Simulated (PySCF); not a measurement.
Gas-phase reaction: SeF4 + 3 H2 ⇌ H2Se + 4 HF

Method: PySCF energies plus ideal-gas RRHO corrections (1 bar). † marks an energy on the PBE0/def2-TZVP geometry and frequencies; other levels use their own. CCSD(T) freezes the core. All species are closed-shell singlets. B3LYP is the form with VWN-RPA correlation. Se: all electrons, no relativistic terms. CCSD(T) isn't extrapolated to the basis-set limit; its ΔH°(298 K) is -347.4 kJ in def2-SVP and -306.1 kJ in def2-TZVPP. The harmonic model lacks anharmonicity and excited electronic states, which grow with temperature; levels with a mode under 35 cm⁻¹ are left out.

| level | ΔE electronic, kJ | ΔH°(298 K), kJ | ΔS°(298 K), J/K | ΔG°(1000 K), kJ |
|---|---|---|---|---|
| B3LYP/def2-TZVP† | -264 | -232 | 210 | -428 |
| CCSD(T)/def2-SVP† | -380 | -347 | 210 | -544 |
| CCSD(T)/def2-TZVPP† | -339 | -306 | 210 | -502 |
| PBE/def2-SVP | -190 | -160 | 204 | -349 |
| r2SCAN/def2-TZVP† | -220 | -188 | 210 | -384 |
| ωB97M-V/def2-TZVP† | -265 | -233 | 210 | -429 |
ΔH° is lowest at CCSD(T)/def2-SVP† and highest at PBE/def2-SVP. No reference value is set beside these.
